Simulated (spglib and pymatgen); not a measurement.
Total pair distribution g(r) of the ideal crystal, all pairs weighted alike, broadened by a Gaussian of σ = 0.08 Å:

(r (Å), g(r)): (1.9, 0.00); (2.0, 0.02); (2.1, 0.38); (2.2, 1.57); (2.3, 2.85); (2.4, 4.22); (2.5, 1.98); (2.6, 0.20); (2.7, 0.00); (2.8, 0.00); (2.9, 0.00); (3.0, 0.00); (3.1, 0.03); (3.2, 0.37); (3.3, 1.22); (3.4, 2.20); (3.5, 3.05); (3.6, 1.77); (3.7, 0.84); (3.8, 0.18); (3.9, 0.14); (4.0, 1.34); (4.1, 3.14); (4.2, 2.33); (4.3, 1.69); (4.4, 0.72); (4.5, 0.07); (4.6, 0.01); (4.7, 0.17); (4.8, 0.50); (4.9, 0.36); (5.0, 0.39); (5.1, 0.42); (5.2, 0.42); (5.3, 0.92); (5.4, 1.32); (5.5, 2.30); (5.6, 2.10); (5.7, 0.71); (5.8, 0.20); (5.9, 0.94); (6.0, 2.29)

Which structure gives this pair distribution?
(A) Nb3VS6, P6₃22 (No. 182), a = b = 5.8198 Å, c = 12.2390 Å, α = β = 90.00°, γ = 120.00°
(B) V2CuS4, Fd-3m, origin choice 1 (No. 227), a = b = c = 9.8725 Å, α = β = γ = 90.00°
(C) V3NiS6, R-3, hexagonal axes (No. 148), a = b = 5.6216 Å, c = 17.1902 Å, α = β = 90.00°, γ = 120.00°
(D) Ba(CuS)2, Pnma (No. 62), a = 9.2448 Å, b = 4.0398 Å, c = 10.3893 Å, α = β = γ = 90.00°

B, V2CuS4, Fd-3m, origin choice 1 (No. 227), a = b = c = 9.8725 Å, α = β = γ = 90.00°

Other candidates: Ba(CuS)2, DFT-relaxed, Materials Project mp-5970; V3NiS6, DFT-relaxed, Materials Project mp-676058; Nb3VS6, DFT-relaxed, Materials Project mp-15958.

Structure: Materials Project mp-5178, relaxed with DFT. Worked out with spglib and pymatgen to 0.01 Å.
